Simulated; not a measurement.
# Input and output of a self-consistent single point for FeSnF6 (R-3, 8 atoms in the cell) (unnamed code)

Method of the run: LDA (PW92), default PAW files made with PBE (plane waves; the unnamed code).

Input:

Input for the unnamed code:
```yaml
# FeSnF6
crystal:
  lattice:
    - [2.741960, 1.583071, 4.656627]
    - [-2.741960, 1.583071, 4.656627]
    - [0.000000, -3.166143, 4.656627]
  atoms:
    - { symbol: Fe, position: [0.500000, 0.500000, 0.500000], spin: 4.0 }
    - { symbol: Sn, position: [0.000000, 0.000000, 0.000000] }
    - { symbol: F, position: [0.862890, 0.238827, 0.649870] }
    - { symbol: F, position: [0.137110, 0.761173, 0.350130] }
    - { symbol: F, position: [0.649870, 0.862890, 0.238827] }
    - { symbol: F, position: [0.350130, 0.137110, 0.761173] }
    - { symbol: F, position: [0.238827, 0.649870, 0.862890] }
    - { symbol: F, position: [0.761173, 0.350130, 0.137110] }
kpoints:
  mp_grid: { grid: [5, 5, 5] }
hamiltonian:
  xc: lda
  pseudopotentials: { kind: paw }
magnetization:
  spin_polarized: true
scf:
  occupations: { method: cold, width: 0.136 }
output:
  forces: true
  eigenvalues: true
  stress: true
```

Output, abridged:

```
WARN basis.ecutwfc = 420 eV, the default
WARN dft: RAYON_NUM_THREADS=1 ignored (pool sized by the plan → 1); use --threads N
Pseudopotentials: kind: paw
Pseudopotential: Fe, paw, valence charge 16
Pseudopotential: Sn, paw, valence charge 14
Pseudopotential: F, paw, valence charge 7
Crystal: 8 atoms, lattice volume = 121.279 Å³
Basis set: ecut = 420 eV, 2367 PW (Γ)
Bands: 46, of which v1, the nominal top of the filled ones, is band 36 counted from 1 (35 counted from 0)
Symmetry: 6 space group operations
Space group: R-3 (ITA 148), of the structure as read, at distance tolerance 4.9e-5 Å
Magnetic group: BNS 148.17 (UNI 1247), of the structure as read, at distance tolerance 4.9e-5 Å
k-points: 23 of 125
PAW frozen core: Fe, regenerated for the run's functional, and the local potential with it
PAW frozen core: Sn, regenerated for the run's functional, and the local potential with it
PAW frozen core: F, regenerated for the run's functional, and the local potential with it
Initial density: superposition of atomic densities (chi_scale 0.1, normalization cell, long waves kept (reshape's long-wave potential 0.07 eV rms))
Starting moments: Σ|m| = 4 μB on 1 of 8 sites
Initial wavefunctions: pseudopotential atomic-orbital guess
Eigensolver: davidson
Functional: x = slater, c = lda
SCF iter   1: F=—  HF=-15069.482451 eV  |F-HF|=—  |Δ(HF+E_count)|=         —  Δρ=1.69e-1 (↑8.36e-2 ↓1.69e-1)  dr2=7.39e1  dr2_m=2.42e0  M=3.469 μB ∫|m|=3.469 μB  β_m=0.30  ethr=3.10e-3  ⟨swp⟩=6.1  Hψ=8934  notcnv=0  defer=8
Mixer restart at iter 1: flushing history
all-band conjugate gradients solve this SCF's bands
preconditioner: auto → none
SCF iter   2: F=—  HF=-15064.199928 eV  |F-HF|=—  |Δ(HF+E_count)|=    5.28e0  Δρ=3.44e-2 (↑3.44e-2 ↓2.95e-2)  dr2=5.32e0  dr2_m=1.29e-1  M=4.000 μB ∫|m|=4.004 μB  β_m=0.32  ethr=3.10e-3  ⟨swp⟩=3.5  Hψ=5189  notcnv=0  defer=181
SCF iter   3: F=—  HF=-15062.619026 eV  |F-HF|=—  |Δ(HF+E_count)|=    1.58e0  Δρ=2.11e-2 (↑1.76e-2 ↓2.11e-2)  dr2=7.79e-1  dr2_m=1.13e-1  M=4.000 μB ∫|m|=4.009 μB  β_m=0.50  ethr=3.10e-3  ⟨swp⟩=2.7  Hψ=3004  notcnv=0  defer=171
   [... lines left out ...]
SCF iter  14: F=—  HF=-15062.452767 eV  |F-HF|=—  |Δ(HF+E_count)|=   6.48e-5  S|Δr|=    0.00e0  Δρ=3.71e-4 (↑2.67e-5 ↓3.71e-4)  dr2=3.31e-5  dr2_m=4.09e-5  M=4.017 μB ∫|m|=4.046 μB  β_m=0.43  ethr=3.19e-8  ⟨swp⟩=2.4  Hψ=3693  notcnv=0  defer=139
SCF iter  15: F=—  HF=-15062.452827 eV  |F-HF|=—  |Δ(HF+E_count)|=   6.02e-5  S|Δr|=    0.00e0  Δρ=1.58e-4 (↑9.82e-5 ↓1.58e-4)  dr2=3.32e-5  dr2_m=4.46e-6  M=4.017 μB ∫|m|=4.046 μB  β_m=0.50  ethr=3.19e-8  ⟨swp⟩=2.0  Hψ=3671  notcnv=0  defer=139
SCF iter  16: F=—  HF=-15062.452835 eV  |F-HF|=—  |Δ(HF+E_count)|=   8.30e-6  S|Δr|=    0.00e0  Δρ=4.16e-5 (↑8.90e-6 ↓4.16e-5)  dr2=7.11e-7  dr2_m=5.23e-7  M=4.017 μB ∫|m|=4.046 μB  β_m=0.58  ethr=3.19e-8  ⟨swp⟩=2.0  Hψ=3671  notcnv=0  defer=139
SCF iter  17: F=-15062.452835 eV  HF=-15062.452835 eV  |F-HF|=3.29e-8  |Δ(HF+E_count)|=   1.53e-8  S|Δr|=    0.00e0  Δρ=1.02e-5 (↑4.13e-6 ↓1.02e-5)  dr2=6.58e-8  dr2_m=4.50e-8  M=4.017 μB ∫|m|=4.046 μB  ethr=1.39e-10  ⟨swp⟩=11.7  Hψ=10098  notcnv=0
SCF 1 converged in 17 iterations: F = -15062.452835 eV  dr2 = 6.58e-8
Stability not checked (fill_not_monotonic)
SCF converged after 17 iterations
Magnetization: 4.0174 μB (38.0087 up, 33.9913 down)
Absolute magnetization: 4.0434 μB (∫|ρ↑−ρ↓|, with the PAW one-centre terms)
Spin contamination: 0.0317 ħ² per cell (⟨S²⟩ above its minimum at these occupations)
Per-site moments (μB) at R_I (Å): [(3.4628141204336313, 0.8651540793902434), (-0.0018020395112609779, 0.8262898212534515), (0.03823613720081638, 0.8262898212534515), (0.038236137200816575, 0.8262898212534519), (0.03823613720081636, [...]
Free energy (F): -15062.452835 eV
Harris-Foulkes:  -15062.452835 eV  (|F-HF|=3.29e-8)
Internal energy: -15062.412472 eV  (E = F + TS)
E sigma→0 (E₀):  -15062.439381 eV
Entropy (-TS):   -0.040363 eV (-5.045 meV/atom)
Fermi energy:    4.761608 eV
--- Per-component energies (eV) ---
  E_band       = -905.542636
  E_kinetic    = 1749.434431
  E_local      = -8693.036349  (includes V_loc(G=0)·N_el)
  E_nonlocal   = 666.456173
  E_hartree    = 3645.408770
  E_xc         = -949.860361
  E_vxc        = -838.535373  (∫ρ·V_xc dr)
  E_paw        = -6442.183331  (= ΣΔE_a)
  E_vpaw       = -1080.703082  (= ΣTr[D̂ρ^β])
  E_aug_tail   = 0.012687  (compensation charges beyond the density's cutoff)
  E_ewald      = -5040.150436
  E_core_change = 1.505944  (= ΣΔE_core)
  E_smearing   = -0.040363  (= −TS)
  E_closure    = -0.000000  (closes the sum)
  Σ components = -15062.452835   (vs F -15062.452835, Δ=0.00e0)
--- Forces (eV/Å), atoms counted from 1 ---
  atom   1  Fe     0.00000000     0.00000000    -0.00000000
  atom   2  Sn     0.00000000     0.00000000     0.00000000
  atom   3  F     -0.42486434    -0.10840851    -0.13330749
  atom   4  F      0.42486434     0.10840851     0.13330749
  atom   5  F      0.30631669    -0.31373905    -0.13330750
  atom   6  F     -0.30631669     0.31373905     0.13330750
  atom   7  F      0.11854764     0.42214757    -0.13330747
   [... lines left out ...]
--- Stress (GPa, compression-positive) ---
       -7.738442       0.000071       0.000000
       -0.000071      -7.738442      -0.000000
       -0.000000      -0.000000      -7.147010
  P = ⅓ Tr σ = -7.5413 GPa (-75.413 kbar)
  The stress holds the Pulay correction. Without it, at fixed plane waves, as pw.x and ABINIT print it: P = -8.4391 GPa
--- Band table (eV; the first three rows and the last of 46) ---
  k-point 0 ↑: bands = ["-84.5677", "-51.1709", "-50.9012", "-50.9012", "-20.1833", "-20.1833", "-19.9924", "-19.3052", "-19.3052", "-19.2924", "-17.8060", "-17.8060", "-17.7977", "-16.7651", "-16.7651", "-5.6713", "-3.1700", "-3.1700", "-2.9223", [...]
  k-point 1 ↑: bands = ["-84.5677", "-51.1709", "-50.9012", "-50.9012", "-20.1888", "-20.1816", "-19.9422", "-19.3593", "-19.3040", "-19.2917", "-17.8060", "-17.8058", "-17.7975", "-16.7697", "-16.7639", "-5.5538", "-3.3333", "-3.1924", "-3.0411", [...]
  k-point 2 ↑: bands = ["-84.5677", "-51.1709", "-50.9012", "-50.9012", "-20.1976", "-20.1790", "-19.8292", "-19.4802", "-19.3071", "-19.2839", "-17.8060", "-17.8054", "-17.7971", "-16.7771", "-16.7620", "-5.3160", "-3.6572", "-3.2562", "-3.1278", [...]
  k-point 22 ↓: bands = ["-80.4949", "-47.1192", "-46.9934", "-46.9934", "-20.1628", "-20.1380", "-19.7084", "-19.3870", "-19.2442", "-19.2262", "-17.8067", "-17.8065", "-17.7990", "-16.7606", "-16.7403", "-5.1283", "-3.2837", "-2.8988", "-2.8094", [...]
```

The run converged in 17 iterations.

The starting cell comes from a database of computed structures (which also holds hypothetical and non-ambient phases and stackings), without a prior relaxation at this level. With one magnetic atom in the cell only a parallel order is possible. With a pressure of about -8 GPa the cell is away from its equilibrium volume at this level. The unnamed code's pressure includes its estimate of the finite-basis (Pulay) stress. Without the estimate this run gives -8.44 GPa.
